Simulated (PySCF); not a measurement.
Gas-phase reaction: Al(CH3)3 + C3H6 (propylene) = AlH + 2 C3H7 (i-propyl)

Computed with PySCF and rigid-rotor harmonic-oscillator thermochemistry at 1 bar. † marks an energy on the PBE0/def2-TZVP geometry and frequencies; other levels use their own. CCSD(T) freezes the core. Open shells (unrestricted): C3H7 (i-propyl) (multiplicity 2); the rest are closed-shell singlets. B3LYP is the form with VWN-RPA correlation. CCSD(T) isn't extrapolated to the basis-set limit.

PBE/def2-SVP gives ΔH°(298 K) = 426 kJ.

Question: What do CCSD(T)/def2-SVP†, ωB97M-V/def2-TZVP†, B3LYP/def2-TZVP† give?

Answer: CCSD(T)/def2-SVP†: 414 kJ; ωB97M-V/def2-TZVP†: 459 kJ; B3LYP/def2-TZVP†: 431 kJ. For scale, ΔH°(298 K) is 426 kJ at this level, 459 kJ at ωB97M-V/def2-TZVP†, and runs from 297 to 491 kJ over the 18 levels computed († marks an energy on the PBE0/def2-TZVP geometry).
